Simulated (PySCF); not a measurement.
Gas-phase reaction: 3 SnF4 + 2 N = 3 SnF2 + 2 NF3

Method: PySCF energies (xtb for GFN2) plus ideal-gas RRHO corrections (1 bar). † marks an energy on the PBE0/def2-TZVP geometry and frequencies; other levels use their own. Open shells (unrestricted): N (multiplicity 4); the rest are closed-shell singlets. GFN2 has no spin-polarisation term. Sn: scalar-relativistic def2 core potential, no spin-orbit coupling.

| level | ΔH°(298 K), kJ |
|---|---|
| GFN2-xTB | [?] |
| HF/def2-TZVP† | 1055 |
| PBE/def2-SVP | 22 |
| PBE0/def2-QZVP† | 323 |
| PBE0/def2-SVP† | 192 |
| r2SCAN/def2-TZVP† | [?] |
| LDA/def2-TZVP† | [?] |
| ωB97M-V/def2-TZVP† | [?] |
| ωB97X-V/def2-TZVP† | 358 |

Task: Fill in the missing entries.

Result: 
- GFN2-xTB, ΔH°(298 K), kJ: -1375
- r2SCAN/def2-TZVP†, ΔH°(298 K), kJ: 350
- LDA/def2-TZVP†, ΔH°(298 K), kJ: -28
- ωB97M-V/def2-TZVP†, ΔH°(298 K), kJ: 344
